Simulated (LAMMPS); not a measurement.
Chemical order in Cu (fcc) with 25 % of Cu sites Ni, bulk, by atom swaps with MD.

Model: classical MD, pair style eam/alloy, file CuNi.eam.alloy (LAMMPS).

```csv
T (K),"Warren-Cowley parameter Cu-Ni, first shell (negative: neighbours more often than at random; error set to 0.002 at least)",energy change
440,-0.053 ± 0.005,-4 meV/atom
720,-0.038 ± 0.004,-2 meV/atom
1010,-0.024 ± 0.003,-1 meV/atom
```

Errors shown are sampling errors alone.
